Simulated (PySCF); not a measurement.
NiO₂, SMILES [O]=[Ni]=[O], multiplicity 1.

Geometry: B3LYP-D3(BJ)/def2-TZVP. The geometry has at least one imaginary mode, so it is a saddle point at that level. The spin state was assumed, not searched.

All values below come from r2SCAN/def2-TZVPD (PySCF).

```json
{
  "total_energy": "-1658.64948 hartree",
  "point_group": "D∞h",
  "highest_occupied_level": "-7.68 eV",
  "lowest_empty_level": "-6.89 eV",
  "orbital_gap": "0.80 eV",
  "dipole_moment": "0.000 e·Å",
  "quadrupole, principal values (traceless, Buckingham form, about the centre of nuclear charge)": "-6.54, 3.27, 3.27 D·Å",
  "mean_static_polarisability": "34.5 bohr³ (5.11 Å³)",
  "polarisability_principal_values": "23.2, 23.2, 57.2 bohr³"
}
```
